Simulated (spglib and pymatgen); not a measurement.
## NiP$_{8}$W in P-31c

Space group P-31c (No. 163); a = 6.2259 Å, b = 6.2259 Å, c = 8.7473 Å, α = 90.00°, β = 90.00°, γ = 120.00°

```json
[
 {"atom": "Ni", "site": "2b", "symmetry": "-3..", "x": "0.0000", "y": "0.0000", "z": "0.0000"},
 {"atom": "P", "site": "4f", "symmetry": "3..", "x": "0.3333", "y": "0.6667", "z": "0.0375"},
 {"atom": "P", "site": "12i", "symmetry": "1", "x": "0.0457", "y": "0.3206", "z": "0.3467"},
 {"atom": "W", "site": "2d", "symmetry": "3.2", "x": "0.6667", "y": "0.3333", "z": "0.2500"}
]
```

Generate every atomic position in the conventional cell.

20 atoms, in fractional coordinates:

```
atom       x       y       z
----  ------  ------  ------
Ni    0.0000  0.0000  0.0000
Ni    0.0000  0.0000  0.5000
P     0.3333  0.6667  0.0375
P     0.3333  0.6667  0.4625
P     0.6667  0.3333  0.5375
P     0.6667  0.3333  0.9625
P     0.0457  0.3206  0.3467
P     0.0457  0.7251  0.1533
P     0.2749  0.3206  0.1533
P     0.2749  0.9543  0.3467
P     0.3206  0.0457  0.8467
P     0.3206  0.2749  0.6533
P     0.6794  0.7251  0.3467
P     0.6794  0.9543  0.1533
P     0.7251  0.0457  0.6533
P     0.7251  0.6794  0.8467
P     0.9543  0.2749  0.8467
P     0.9543  0.6794  0.6533
W     0.3333  0.6667  0.7500
W     0.6667  0.3333  0.2500
```

Structure: Materials Project mp-1209791, relaxed with DFT. Worked out with spglib and pymatgen to 0.01 Å.
